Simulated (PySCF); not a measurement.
Calculation: PySCF 2.14.0 with B3LYP-D3(BJ)/def2-TZVP // PBE-D3(BJ)/def2-SVP. All species are isolated molecules in the gas phase. One relaxed conformer stands for a flexible species; it need not be the lowest. B3LYP has the VWN-RPA correlation part, as in Gaussian. 

Reference species: [Nb(OH)(NH2)4] (neutral, multiplicity 1).

```json
{
 "charge on the central atom (Mulliken)": "1.87 e",
 "mean_distance_from_the_central_atom_to_its_bonded_neighbours": "1.998 Å",
 "LUMO": "-1.12 eV"
}
```

After one change: the charge on the central atom (Mulliken) rises by 0.04 e; the mean distance from the central atom to its bonded neighbours decreases by 0.069 Å; the LUMO falls by 0.87 eV.

### Question
Name the change that produced these shifts. The new species is one of these.
(A) [Nb(OH)5]
(B) [Nb(OH)3(NH2)2]
(C) [Nb(NH2)5]
(D) [Nb(OH)2(NH2)3]

### Answer
A, [Nb(OH)5]
